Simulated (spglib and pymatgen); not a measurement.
**YPt3: one structure**

Here is the system:

```yaml
crystal:
  lattice:
    - [4.10036, 0.00000, 0.00000]
    - [0.00000, 4.10036, 0.00000]
    - [0.00000, 0.00000, 4.10036]
  atoms:
    - { symbol: Y, position: [0.00000, 0.00000, 0.00000] }
    - { symbol: Pt, position: [0.50000, 0.50000, 0.00000] }
    - { symbol: Pt, position: [0.00000, 0.50000, 0.50000] }
    - { symbol: Pt, position: [0.50000, 0.00000, 0.50000] }
```

Reduce this cell to its standard setting and name the space group.

Cubic, point group m-3m, Pearson symbol cP4, Cu3Au type structure; the primitive cell holds 4 atoms. Sites, in one of the equivalent choices of origin:

Space group Pm-3m (No. 221); a = b = c = 4.1004 Å, α = β = γ = 90.00°

```csv
atom,site,symmetry,x,y,z
Y,1a,m-3m,0.0000,0.0000,0.0000
Pt,3c,4/mm.m,0.0000,0.5000,0.5000
```

The structure is the DFT-relaxed one (GGA, GGA+U or r2SCAN) of Materials Project entry mp-2403. (spglib and pymatgen; tolerance 0.01 Å.)
